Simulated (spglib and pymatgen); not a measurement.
AgAu in P-6m2

Space group P-6m2 (No. 187); a = b = 2.9352 Å, c = 4.6969 Å, α = β = 90.00°, γ = 120.00°

| atom | site | symmetry | x | y | z |
|---|---|---|---|---|---|
| Ag | 1b | -6m2 | 0.0000 | 0.0000 | 0.5000 |
| Au | 1e | -6m2 | 0.6667 | 0.3333 | 0.0000 |

Question: Decompose the zone-centre vibrations into irreducible representations and say which are IR or Raman active.

Answer: Point group -6m2, 2 atoms in the primitive cell, 6 modes. Γ = 2E' + 2A2''. Acoustic: E' + A2''. IR active: E' + A2''. Raman active: E'. Silent: none. (Labels as in phonopy's character tables, standard setting.)

Structure: Materials Project mp-1183227, relaxed with DFT. (spglib and pymatgen; tolerance 0.01 Å.)
